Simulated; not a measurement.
Species: TaH4, net charge 1, singlet state. The spin state was set by rule; other spins were not relaxed. 
Structure (B3LYP-D3(BJ)/def2-TZVP minimum search):
```
Ta
H 1 1.7356
H 1 1.7356 2 109.47
H 1 1.7356 2 109.47 3 120.00
H 1 1.7356 2 109.47 3 -120.00
```
Charge +1, spin multiplicity 1.

Basis-set convergence of Hartree-Fock and CCSD correlation energies (hartree) with the program. Correlated levels leave the core frozen unless marked. No spin-orbit coupling. The frozen core is the preceding noble-gas configuration, with the filled d and f shells of earlier blocks. Past Kr the def2 sets carry scalar-relativistic core potentials.

```csv
basis,functions,E(HF),"E(corr, CCSD)"
def2-SVP,52,-58.31713,-0.16140
def2-TZVPP,112,-58.34715,-0.18097
def2-QZVPP,201,-58.35230,-0.18629
```

Extrapolating the two largest sets (X = 3 and 4) as X^-3: E(corr) = (64·(-0.18629) - 27·(-0.18097))/37 = -0.1902 Eh, an estimate of the basis-set limit. The largest set recovers 98.0 % of it, the smallest 84.9 %.
